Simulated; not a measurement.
Planning a run of the program on SrLi2SnS4 (I-42m). The input:

```yaml
crystal:
  lattice:
    - [-3.3295, 3.3295, 3.959]
    - [3.3295, -3.3295, 3.959]
    - [3.3295, 3.3295, -3.959]
  atoms:
    - { symbol: Li, position: [0.25, 0.75, 0.5] }
    - { symbol: Li, position: [0.75, 0.25, 0.5] }
    - { symbol: Sr, position: [0.5, 0.5, 0.0] }
    - { symbol: Sn, position: [0.0, 0.0, 0.0] }
    - { symbol: S, position: [0.03526, 0.03526, 0.4132] }
    - { symbol: S, position: [0.96474, 0.37794, 0.0] }
    - { symbol: S, position: [0.62206, 0.62206, 0.5868] }
    - { symbol: S, position: [0.37794, 0.96474, 0.0] }
kpoints:
  mp_grid: { grid: [6, 6, 6] }
hamiltonian:
  xc: pbe
  pseudopotentials: { kind: paw, paw: { folder: soft_1 } }
scf:
  occupations: { method: fixed }
gw:
  n_empty_bands: 120
  ecut_chi: 110
  qp_bands: [v1, c1]
  qp_kpoints: []
  bse:
    transition_bands: [v3, c2]
    qp_source: scissors
    spin: singlet
    broadening: 0.1
    e_max: 7
    de: 0.05
    n_excitons: 8
    scissors: 1.506
```

```sh
dft run input.yaml --threads 4 --pin off --max-ram 138240MiB --backend cuda --events-out ev --progress --plain --runs-dir out --devices 1 --max-vram 26GiB
```

Q: Estimate wall time and host memory on 1 × NVIDIA H100 80GB HBM3 (shared by 3 runs) with 4 threads of AMD EPYC 7R13 (Zen 3), shared host.

It took 39 s; on shared hardware allow 19 s to 77 s. Peak host memory was 2.4 GiB. The sizes that set the cost: 3445 plane waves a state, 30 irreducible k points, 147 bands summed, 471 plane waves in the screening, 1305 rows in the electron-hole matrix and 8 SCF cycles.

The kernel grows as the square of the matrix size, and full diagonalisation as its cube.

[Paths, hosts, dates, memory and timing lines, banners, echoed tables and standing remarks are left out of the program output.]

[Logs are printed without paths, hosts, clocks, repeated set-up lines and the standing remarks that a program may print on its own settings, such as how far it seeks lower states.]

[Runs of the session that timed out or met a known fault of the program may be left out.]

[Cells called generated may have been cut or substituted from an entry of the Crystallography Open Database or the Materials Project.]

[Hosts, paths, dates, database ids (printed as entryN), source tags and the programs' standing remarks are cut or masked in the printed files.]
